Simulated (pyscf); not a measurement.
## Four-centre exchange: H₃Si–GeH₃ + H₂O -> SiH₄ + HO–GeH₃

Gas phase, singlet surface, charge 0. Bonds broken: Si1–Ge2, O9–H10. Bonds formed: Si1–H10, Ge2–O9. Structures and frequencies: ωB97X-D3(BJ)/def2-SVP in PySCF.

Transition state (Å):

```xyz
11

Si    -1.4788    -1.2914     0.2643
Ge     0.1113     1.1471    -0.2977
H     -0.1163    -1.9403     0.2562
H     -2.1716    -1.8502    -0.9517
H     -2.1843    -1.9071     1.4473
H      0.9641     0.6245     0.8562
H      0.1759     0.3971    -1.6251
H      0.5002     2.6238    -0.5514
O     -1.7214     1.7605     0.2283
H     -1.9482     0.7330     0.4270
H     -1.7730     2.3044     1.0344
```

One imaginary mode, 493i cm⁻¹; descent along it reached the two sides named.

```csv
bond,change,reactant side (Å),saddle,product side
Si1–Ge2,breaks,2.365,3.0,3.9
O9–H10,breaks,0.965,1.071,2.9
Si1–H10,forms,3.2,2.084,1.490
Ge2–O9,forms,3.4,2.003,1.785
```

Electronic energies relative to the separated reactants (kJ/mol):

```csv
level,barrier,reaction energy,reverse barrier
ωB97X-D3(BJ)/def2-TZVP,212.7,+4.3,208.4
PBE/def2-TZVP,177.6,+3.5,174.1
r²SCAN/def2-TZVP,191.9,-4.7,196.6
B3LYP-D3(BJ)/def2-TZVP,197.1,-7.1,204.1
PBE0-D3(BJ)/def2-TZVP,192.2,+5.4,186.8
M06-2X/def2-TZVP,190.6,-26.0,216.6
ωB97M-D3(BJ)/def2-TZVP,202.6,-8.6,211.2
HF/def2-TZVP,272.4,-31.0,303.5
```

With ωB97M-D3(BJ)/def2-TZVP energies and thermal terms (ideal gas, 1 atm, RRHO with modes under 100 cm⁻¹ raised to 100, one conformer, R ln 2 for chiral ones without a mode under 150 cm⁻¹), in kJ/mol:

```
T (K)    ΔH‡    ΔG‡     ΔH     ΔG
-----  -----  -----  -----  -----
298    195.4  236.8  -14.3  -12.9
600    195.9  278.9  -16.4  -10.4
900    198.6  319.8  -16.6   -7.3
1200   202.1  359.7  -16.1   -4.2
```

The same reactants have a lower exit, to HO–SiH₃ + GeH₄ (barrier +147.8 kJ/mol at ωB97M-D3(BJ)/def2-TZVP, against +202.6 kJ/mol here). This is the saddle that the search found; another between the same sides may lie lower. Elements up to Kr have no core potential and no relativistic terms here.
